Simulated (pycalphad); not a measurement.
CALPHAD calculation (pycalphad, COST 507 light-alloy database (1999)), 1 atm. These are 1990s assessments: newer ones move some temperatures and phases. Diffusion is slow at the low end, where real alloys seldom reach equilibrium.

## Zn-2.042Cu (wt.%): equilibrium cooling sequence

```json
[
 {"T (°C)": "436.8", "phases above": "LIQUID", "phases below": "HCP_A3 + LIQUID"},
 {"T (°C)": "421.3", "phases above": "HCP_A3 + LIQUID", "phases below": "HCP_A3 + HCP_ZN"}
]
```

Changes were sought between steps of 25 K, so a narrower field can be missed.

HCP_A3 is hcp; HCP_ZN is hcp (Zn). In Cu-Zn the hcp model also describes the ε phase near CuZn₄.
